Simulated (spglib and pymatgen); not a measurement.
```yaml
crystal:
  lattice:
    - [2.16430, -8.49884, 0.00000]
    - [2.16430, 8.49884, 0.00000]
    - [0.00000, 0.00000, 4.17831]
  atoms:
    - { symbol: Eu, position: [0.10496, 0.89504, 0.25000] }
    - { symbol: Eu, position: [0.89504, 0.10496, 0.75000] }
    - { symbol: Si, position: [0.75117, 0.24883, 0.25000] }
    - { symbol: Si, position: [0.24883, 0.75117, 0.75000] }
    - { symbol: Si, position: [0.46218, 0.53782, 0.25000] }
    - { symbol: Si, position: [0.53782, 0.46218, 0.75000] }
    - { symbol: Pt, position: [0.32070, 0.67930, 0.25000] }
    - { symbol: Pt, position: [0.67930, 0.32070, 0.75000] }
```

**Question.** Compute the reciprocal basis b1, b2, b3 (a_i·b_j = 2π δ_ij).

**Answer.** rows in 1/Å:
```
 1.4516  -0.3696   0.0000
 1.4516   0.3696   0.0000
 0.0000   0.0000   1.5038
```

Zone volume 1.614 Å⁻³.

**Question.** How many irreducible k-points remain of a Γ-centred 10×10×11 mesh, with time reversal?

**Answer.** 186 of 1100.

The structure is the DFT-relaxed one (GGA, GGA+U or r2SCAN) of Materials Project entry mp-1212688. Analysis: spglib and pymatgen, 0.01 Å.
